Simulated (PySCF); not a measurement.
Gas-phase reaction: SnCl₄ + 3 HCl → SnH₃Cl + 6 Cl

Computed with PySCF (xtb for GFN2) and rigid-rotor harmonic-oscillator thermochemistry at 1 bar. † marks an energy on the PBE0/def2-TZVP geometry and frequencies; other levels use their own. MP2 and CCSD(T) freeze the core. Open shells (unrestricted): Cl (multiplicity 2, electronic degeneracy 6); the rest are closed-shell singlets. GFN2 has no spin-polarisation term. Spin-orbit splitting is ignored; it lowers the true energy and changes the entropy of Cl. B3LYP is the form with VWN-RPA correlation. Sn: scalar-relativistic def2 core potential, no spin-orbit coupling. SnH₃Cl: computed as isolated molecules; such fragments, hydroxides, amides, oligomers or adducts are transient or little studied in the gas. MP2 isn't extrapolated to the basis-set limit; its ΔH°(298 K) is 1398.7 kJ in def2-SVP and 1533.1 kJ in def2-TZVPP. CCSD(T) isn't extrapolated to the basis-set limit; its ΔH°(298 K) is 1328.0 kJ in def2-SVP and 1431.4 kJ in def2-TZVPP. The harmonic model lacks anharmonicity and excited electronic states, which grow with temperature; levels with a mode under 35 cm⁻¹ are left out. Soft modes under 120 cm⁻¹ make the harmonic entropy rough for SnCl₄.

ΔH° and ΔS° at 298 K: B3LYP/def2-TZVP† 1406 kJ, 357 J/K; CCSD(T)/def2-TZVPP† 1431 kJ, 357 J/K; GFN2-xTB 1393 kJ, 344 J/K; MP2/def2-SVP† 1399 kJ, 357 J/K; MP2/def2-TZVPP† 1533 kJ, 357 J/K.

Task: With the heat capacities included, give log10 K (1 bar) at 500, 600, 1400, 2000, 2500 K from B3LYP/def2-TZVP†, CCSD(T)/def2-TZVPP†, GFN2-xTB, MP2/def2-SVP†, MP2/def2-TZVPP†.

Result: 
| T (K) | B3LYP/def2-TZVP† | CCSD(T)/def2-TZVPP† | GFN2-xTB | MP2/def2-SVP† | MP2/def2-TZVPP† |
|---|---|---|---|---|---|
| 500 | -128.2 | -130.9 | -127.5 | -127.4 | -141.5 |
| 600 | -103.7 | -105.9 | -103.2 | -103.1 | -114.8 |
| 1400 | -33.5 | -34.4 | -33.6 | -33.2 | -38.2 |
| 2000 | -17.5 | -18.2 | -17.8 | -17.3 | -20.8 |
| 2500 | -10.0 | -10.5 | -10.4 | -9.8 | -12.7 |
